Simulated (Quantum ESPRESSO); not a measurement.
# Electric field gradients in Ca3AsBr3 (changed cell)

```
Ca3AsBr3
1.0
    5.99179     0.00000     0.00000
    0.00000     5.99179     0.00000
    0.00000     0.00000     5.81382
Ca As Br
3 1 3
Direct
  0.50000   0.00000   0.00000
  0.00000   0.50000   0.00000
  0.00000   0.00000   0.50000
  0.00000   0.00000   0.00000
  0.00000   0.50000   0.50000
  0.50000   0.00000   0.50000
  0.50000   0.50000   0.00000
```
The cell was made here from a computed Materials Project entry: strained by -2 % along the cube axis and by +1 % across it, atoms relaxed (PBE without dispersion, pw.x of a modified build of Quantum ESPRESSO, symmetry kept). The parent is Ca3AsBr3 in Pm-3m; whether this form has been observed was not checked. Stability against distortions was not tested.

Principal values are ordered |Vxx| ≤ |Vyy| ≤ |Vzz|, η = (Vxx − Vyy)/Vzz, and C_Q = eQVzz/h is given by its size. Cores are frozen. Against all-electron runs on small test molecules, this scheme's |Vzz| missed by −8 % on As, −5 % on Br. Ca had no test against all-electron runs.

Quadrupole moments taken as inputs (sizes, barn, from the tables of PySCF and pymatgen): ⁴³Ca 0.0408, ⁷⁵As 0.314, ⁷⁹Br 0.313.

Q: What do the calculations give at each independent site (field gradients by the PAW reconstruction of the field gradient on a scalar-relativistic PBE ground state (Quantum ESPRESSO, JTH datasets), 20 Ha, k-mesh 4×4×4 through Γ)?

A: 
```csv
site,site symmetry,Vzz (a.u.),η_Q,∣C_Q∣ (MHz)
"Ca1 (atoms 1, 2)",mmm,-0.371,0.29,3.55 (⁴³Ca)
Ca2 (atom 3),4/mmm,-0.538,0.00,5.16 (⁴³Ca)
As (atom 4),4/mmm,-0.236,0.00,17.4 (⁷⁵As)
"Br1 (atoms 5, 6)",mmm,-1.232,0.07,90.6 (⁷⁹Br)
Br2 (atom 7),4/mmm,-1.345,0.00,98.9 (⁷⁹Br)
```
